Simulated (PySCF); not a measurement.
Gas-phase reaction: ZnCl2 + 2 HCl → ZnH2 + 4 Cl

Computed with PySCF and rigid-rotor harmonic-oscillator thermochemistry at 1 bar. † marks an energy on the PBE0/def2-TZVP geometry and frequencies; other levels use their own. MP2 and CCSD(T) freeze the core. 6-31G* has spherical d functions here. Open shells (unrestricted): Cl (multiplicity 2, electronic degeneracy 6); the rest are closed-shell singlets. Spin-orbit splitting is ignored; it lowers the true energy and changes the entropy of Cl. B3LYP is the form with VWN-RPA correlation. Zn: all electrons, no relativistic terms. ZnH2: computed as isolated molecules; such fragments, hydroxides, amides, oligomers or adducts are transient or little studied in the gas. MP2 isn't extrapolated to the basis-set limit; its ΔH°(298 K) is 1029.0 kJ in def2-SVP and 1109.8 kJ in def2-TZVPP. CCSD(T) isn't extrapolated to the basis-set limit; its ΔH°(298 K) is 983.4 kJ in def2-SVP and 1049.7 kJ in def2-TZVPP. The harmonic model lacks anharmonicity and excited electronic states, which grow with temperature; levels with a mode under 35 cm⁻¹ are left out. Soft modes under 120 cm⁻¹ make the harmonic entropy rough for ZnCl2.

```
level               ΔE electronic, kJ  ΔH°(298 K), kJ  ΔS°(298 K), J/K  ΔG°(1200 K), kJ
------------------  -----------------  --------------  ---------------  ---------------
B3LYP/6-31G*                     1027            1017              222              744
CCSD(T)/def2-SVP†                 992             983              224              709
HF/6-31G*                         790             777              222              503
M06-2X/def2-TZVP†                1117            1108              224              833
MP2/def2-SVP†                    1038            1029              224              754
ωB97X-V/def2-TZVP†               1091            1083              224              808
```
ΔH° is lowest at HF/6-31G* and highest at M06-2X/def2-TZVP†. No reference value is set beside these.
